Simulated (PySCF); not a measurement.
Vertical excitations of a molecule C₄H₄OSi from TDA-PBE/def2-SVPD in PySCF 2.14.0, as energy in eV (oscillator strength): 5.22 (0.005), 5.43 (0.003), 5.47 (0.017), 5.75 (0.012), 5.76 (0.008), 6.00 (0.007), 6.09 (0.046), 6.23 (0.005), 6.23 (0.037), 6.37 (0.002). Lowest triplet (TDA): 4.59 eV. Coordinates come from a TPSSh-D3(BJ)/def2-SVP optimisation. One conformer was computed; it need not be the lowest.

Question: Identify the compound among the candidates.
A. C#C[Si@@H]1C=CO1
B. C#CC1=CO[SiH2]1
C. C#C[SiH](O)C#C
D. C#CC1=C[SiH2]O1

Answer: C, C#C[SiH](O)C#C
